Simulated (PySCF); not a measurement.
Gas-phase reaction: SnH3Cl + 2 Cl = SnHCl3 + H2

Method: PySCF energies (xtb for GFN2) plus ideal-gas RRHO corrections (1 bar). † marks an energy on the PBE0/def2-TZVP geometry and frequencies; other levels use their own. MP2 freezes the core. Open shells (unrestricted): Cl (multiplicity 2); the rest are closed-shell singlets. GFN2 has no spin-polarisation term. Spin-orbit splitting is ignored; it lowers the true energy and changes the entropy of Cl. Sn: scalar-relativistic def2 core potential, no spin-orbit coupling. SnH3Cl, SnHCl3: computed as isolated molecules; such fragments, hydroxides, amides, oligomers or adducts are transient or little studied in the gas. MP2 isn't extrapolated to the basis-set limit.

```csv
level,"ΔH°(298 K), kJ"
GFN2-xTB,?
HF/def2-TZVP†,?
MP2/def2-SVP†,-537
PBE0/def2-TZVP,-564
LDA/def2-TZVP†,?
ωB97M-V/def2-TZVP†,-575
ωB97X-V/def2-TZVP†,-568
```

Question: Some entries are withheld; supply them.

Answer: 
- GFN2-xTB, ΔH°(298 K), kJ: -520
- HF/def2-TZVP†, ΔH°(298 K), kJ: -409
- LDA/def2-TZVP†, ΔH°(298 K), kJ: -648
